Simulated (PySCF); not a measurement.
Gas-phase reaction: Al(CH3)F2 + C4H10 (isobutane) → AlH(CH3)2 + 2 HF + C3H4 (allene)

Method: PySCF energies plus ideal-gas RRHO corrections (1 bar). † marks an energy on the PBE0/def2-TZVP geometry and frequencies; other levels use their own. CCSD(T) freezes the core. All species are closed-shell singlets. Methyl groups turn as free rotors in Al(CH3)F2, AlH(CH3)2. Al(CH3)F2, AlH(CH3)2: computed as isolated molecules; such fragments, hydroxides, amides, oligomers or adducts are transient or little studied in the gas. CCSD(T) isn't extrapolated to the basis-set limit. The harmonic model lacks anharmonicity and excited electronic states, which grow with temperature; levels with a mode under 35 cm⁻¹ are left out. Internal rotation in C4H10 (isobutane) is treated as a harmonic vibration of one conformer, which makes the entropy rough.

ΔH° and ΔS° at 298 K: CCSD(T)/def2-SVP† 654 kJ, 298 J/K; PBE/def2-SVP 652 kJ, 299 J/K; PBE0/def2-SVP† 665 kJ, 298 J/K; r2SCAN/def2-TZVP† 639 kJ, 298 J/K; ωB97M-V/def2-TZVP† 634 kJ, 298 J/K.

Question: With the heat capacities included, give log10 K (1 bar) at 500, 1200, 1400, 1600, 1800 K from CCSD(T)/def2-SVP†, PBE/def2-SVP, PBE0/def2-SVP†, r2SCAN/def2-TZVP†, ωB97M-V/def2-TZVP†.

Answer: 
```csv
T (K),CCSD(T)/def2-SVP†,PBE/def2-SVP,PBE0/def2-SVP†,r2SCAN/def2-TZVP†,ωB97M-V/def2-TZVP†
500,-52.5,-52.3,-53.7,-51.1,-50.5
1200,-12.4,-12.3,-12.9,-11.8,-11.6
1400,-8.3,-8.2,-8.8,-7.8,-7.6
1600,-5.3,-5.2,-5.7,-4.9,-4.7
1800,-3.0,-2.9,-3.3,-2.6,-2.4
```
